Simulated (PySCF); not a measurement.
Isomers of C2H3NO. Gas-phase values, no solvent. One relaxed conformer stands for each flexible species; it need not be the lowest. Strings in code marks are SMILES.

Level of theory: PBE-D3(BJ)/def2-TZVP // B3LYP-D3(BJ)/def2-TZVP (PySCF). All candidates: neutral, multiplicity 1. Delta-SCF ions had no search for a lower state. 

The HOMO is -5.55 eV and the HOMO–LUMO gap comes out as 3.31 eV. The vertical ionisation energy (Delta-SCF) is 9.18 eV.

Task: Which member has these values?
(A) `NC=C=O`
(B) `[H]/N=C1\CO1`
(C) `NC#CO`
(D) `N=C=CO`

Result: A, `NC=C=O`. The others give `N=C=CO`: -4.91 eV, 2.94 eV, 8.41 eV; `NC#CO`: -4.84 eV, 4.66 eV, 8.38 eV; `[H]/N=C1\CO1`: -6.50 eV, 5.83 eV, 10.26 eV
